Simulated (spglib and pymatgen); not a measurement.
Total pair distribution g(r) of the ideal crystal, all pairs weighted alike, broadened by a Gaussian of σ = 0.08 Å:

(r (Å), g(r)): (1.9, 0.00); (2.0, 0.03); (2.1, 0.40); (2.2, 1.42); (2.3, 1.31); (2.4, 0.35); (2.5, 0.03); (2.6, 0.00); (2.7, 0.00); (2.8, 0.02); (2.9, 0.31); (3.0, 2.02); (3.1, 5.00); (3.2, 4.63); (3.3, 1.97); (3.4, 0.40); (3.5, 0.02); (3.6, 0.00); (3.7, 0.01); (3.8, 0.09); (3.9, 0.40); (4.0, 0.95); (4.1, 2.29); (4.2, 2.51); (4.3, 1.16); (4.4, 0.20); (4.5, 0.03); (4.6, 0.23); (4.7, 0.89); (4.8, 1.20); (4.9, 0.73); (5.0, 0.62); (5.1, 1.24); (5.2, 1.93); (5.3, 1.34); (5.4, 0.40); (5.5, 0.22); (5.6, 0.48); (5.7, 1.13); (5.8, 2.36); (5.9, 2.27); (6.0, 0.79)

Which structure gives this pair distribution?
A. SrCl2, Fm-3m (No. 225), a = b = c = 6.9995 Å, α = β = γ = 90.00°
B. SrO, Fm-3m (No. 225), a = b = c = 5.1676 Å, α = β = γ = 90.00°
C. Sr3P4, Fdd2 (No. 43), a = 14.3248 Å, b = 17.4275 Å, c = 5.8672 Å, α = β = γ = 90.00°
D. SrO2, Pnma (No. 62), a = 8.5112 Å, b = 4.9470 Å, c = 4.7242 Å, α = β = γ = 90.00°

C, Sr3P4, Fdd2 (No. 43), a = 14.3248 Å, b = 17.4275 Å, c = 5.8672 Å, α = β = γ = 90.00°

Other candidates: SrO2, DFT-relaxed, Materials Project mp-726705; SrCl2, DFT-relaxed, Materials Project mp-23209; SrO, DFT-relaxed, Materials Project mp-2472.

Coordinates from mp-14288 of the Materials Project (computed, not measured). Worked out with spglib and pymatgen to 0.01 Å.
